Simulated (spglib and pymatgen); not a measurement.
**Yb2SiO5: a form to analyse**

This cell was written in a non-standard basis with a shifted origin.

```
CELL_PARAMETERS angstrom
    -14.86378    -3.18510     8.79600
     -6.94641     6.37021     8.79600
    -14.86378     3.18510     8.79600
ATOMIC_POSITIONS crystal
  O  0.48086 0.81993 0.22968
  O  0.22966 0.12293 0.15348
  O  0.23036 0.14033 0.34618
  O  0.08966 0.31993 0.62088
  O  0.46906 0.99793 0.64288
  O  0.04616 0.22213 0.13358
  O  0.45016 0.81313 0.50538
  O  0.84696 0.64033 0.72958
  O  0.79796 0.72213 0.38178
  O  0.35176 0.31313 0.60378
  O  0.61946 0.62293 0.76368
  O  0.63836 0.80773 0.90118
  O  0.85816 0.48053 0.06038
  O  0.60766 0.80093 0.17688
  O  0.85886 0.49793 0.25308
  O  0.99886 0.30093 0.78568
  O  0.24156 0.98053 0.67698
  O  0.04236 0.39873 0.27298
  O  0.29056 0.89873 0.02478
  O  0.73676 0.30773 0.80278
  Si 0.94276 0.96323 0.46458
  Si 0.14576 0.65763 0.94198
  Si 0.47736 0.15763 0.61038
  Si 0.61116 0.46323 0.79618
  Yb 0.88886 0.89643 0.72568
  Yb 0.15116 0.46603 0.25378
  Yb 0.73866 0.39643 0.87588
  Yb 0.68256 0.65483 0.40758
  Yb 0.93736 0.15483 0.15278
  Yb 0.34986 0.22443 0.53068
  Yb 0.40596 0.96603 0.99898
  Yb 0.19966 0.72443 0.68088
```

Task: Reduce this cell to its standard setting and name the space group.

Result: Monoclinic, point group 2/m, Pearson symbol mS64; the primitive cell holds 32 atoms. Sites, in one of the equivalent choices of origin:

Space group C2/c (No. 15); a = 15.8347 Å, b = 6.3702 Å, c = 11.2081 Å, α = γ = 90.00°, β = 128.30°

```csv
atom,site,symmetry,x,y,z
Yb,8f,1,0.4335,0.3251,0.0470
Yb,8f,1,0.1713,0.3774,0.3130
Si,8f,1,0.3299,0.4158,0.1874
O,8f,1,0.0185,0.4456,0.4725
O,8f,1,0.1822,0.0551,0.4481
O,8f,1,0.2161,0.3741,0.1561
O,8f,1,0.0855,0.0583,0.1589
O,8f,1,0.3960,0.2008,0.2107
```

Structure: Materials Project mp-17702, relaxed with DFT. By spglib and pymatgen, symprec 0.01 Å.
